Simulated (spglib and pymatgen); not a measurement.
Space group Pnma (No. 62); a = 6.9758 Å, b = 4.1720 Å, c = 6.5839 Å, α = β = γ = 90.00°

```json
[
 {"atom": "Tb", "site": "4c", "symmetry": ".m.", "x": "0.0233", "y": "0.2500", "z": "0.8213"},
 {"atom": "Co", "site": "4c", "symmetry": ".m.", "x": "0.3648", "y": "0.2500", "z": "0.0675"},
 {"atom": "Si", "site": "4c", "symmetry": ".m.", "x": "0.1907", "y": "0.2500", "z": "0.3865"}
]
```

Which lines does a powder of this crystal give with Fe Kα radiation (λ = 1.93735 Å)?

Simulated powder pattern, Fe Kα, λ = 1.93735 Å (kinematic, ideal powder, no thermal factors, no anomalous dispersion; the 30 strongest lines at most, above 1 %, up to 2θ = 90°):

| 2θ (°) | d (Å) | I/Imax (%) | hkl |
|---|---|---|---|
| 23.34 | 4.788 | 4.6 | (101) |
| 31.91 | 3.524 | 49 | (011) |
| 32.25 | 3.488 | 37 | (200) |
| 34.23 | 3.292 | 6.1 | (002) |
| 35.87 | 3.145 | 8.1 | (111) |
| 36.64 | 3.082 | 11 | (201) |
| 46.00 | 2.479 | 95 | (211) |
| 47.12 | 2.423 | 100 | (112) |
| 47.73 | 2.394 | 19 | (202) |
| 52.44 | 2.193 | 23 | (301) |
| 55.12 | 2.093 | 31 | (103) |
| 55.34 | 2.086 | 36 | (020) |
| 55.62 | 2.076 | 10 | (212) |
| 59.83 | 1.942 | 13 | (013) |
| 59.88 | 1.941 | 9.1 | (311) |
| 65.51 | 1.790 | 11 | (220) |
| 66.70 | 1.762 | 2.1 | (022) |
| 67.48 | 1.744 | 2.0 | (400) |
| 68.17 | 1.729 | 3.3 | (312) |
| 68.21 | 1.728 | 3.7 | (221) |
| 70.14 | 1.686 | 5.0 | (401) |
| 74.03 | 1.609 | 3.0 | (410) |
| 74.74 | 1.596 | 9.9 | (303) |
| 76.04 | 1.573 | 10 | (222) |
| 76.59 | 1.563 | 19 | (411) |
| 77.89 | 1.541 | 6.6 | (402) |
| 79.73 | 1.511 | 14 | (321) |
| 80.74 | 1.496 | 11 | (114) |
| 81.06 | 1.491 | 3.3 | (313) |
| 81.92 | 1.478 | 21 | (123) |

The structure is the DFT-relaxed one (GGA, GGA+U or r2SCAN) of Materials Project entry mp-22206. By spglib and pymatgen, symprec 0.01 Å.
